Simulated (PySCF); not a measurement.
Gas-phase reaction: SnO + 2 NF₃ → SnF₂ + 2 F₂ + N₂O

Method: PySCF energies plus ideal-gas RRHO corrections (1 bar). † marks an energy on the PBE0/def2-TZVP geometry and frequencies. MP2 freezes the core. All species are closed-shell singlets. Sn: scalar-relativistic def2 core potential, no spin-orbit coupling. MP2 isn't extrapolated to the basis-set limit.

PBE/def2-TZVP† gives ΔH°(298 K) = -157 kJ.

### Question
What do r2SCAN/def2-TZVP†, BLYP/def2-TZVP†, MP2/def2-SVP† give?

### Answer
r2SCAN/def2-TZVP†: -161 kJ; BLYP/def2-TZVP†: -197 kJ; MP2/def2-SVP†: -243 kJ. For scale, ΔH°(298 K) is -157 kJ at this level, -167 kJ at ωB97M-V/def2-TZVP†, and runs from -251 to -72 kJ over the 18 levels computed.
